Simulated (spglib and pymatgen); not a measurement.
A powder of SrTl2 is hexagonal.

Simulated powder pattern, Ag Kα, λ = 0.560885 Å (kinematic, ideal powder, no thermal factors, no anomalous dispersion; the 18 strongest lines at most, above 1 %, up to 2θ = 30°):

```
2θ (°)  I/Imax (%)
------  ----------
7.25            19
7.71            25
8.22            25
10.59           81
12.58          100
13.68           52
14.77           33
16.47           26
18.62           23
19.98           12
20.70           27
20.78           27
21.88           23
22.54           27
24.29           17
25.31           15
27.44           23
28.88           13
```

Task: What lattice and cell parameters give these lines?

Result: Centring P, a = 5.120 Å, b = 5.120 Å, c = 8.341 Å, α = 90.00°, β = 90.00°, γ = 120.00°. Lines: 7.25° (1 0 -1 0), 7.71° (0002), 8.22° (1 0 -1 1), 10.59° (1 0 -1 2), 12.58° (1 1 -2 0), 13.68° (1 0 -1 3), 14.77° (1 1 -2 2), 16.47° (2 0 -2 2), 18.62° (2 0 -2 3), 19.98° (1 1 -2 4), 20.70° (1 0 -1 5), 20.78° (2 1 -3 2), 21.88° (3 0 -3 0), 22.54° (2 1 -3 3), 24.29° (2 0 -2 5), 25.31° (2 2 -4 0), 27.44° (2 1 -3 5), 28.88° (3 1 -4 3). The structure behind the pattern has space group P6₃/mmc (No. 194); the lines alone need not fix it.

Coordinates from mp-30877 of the Materials Project (computed, not measured). Worked out with spglib and pymatgen to 0.01 Å.
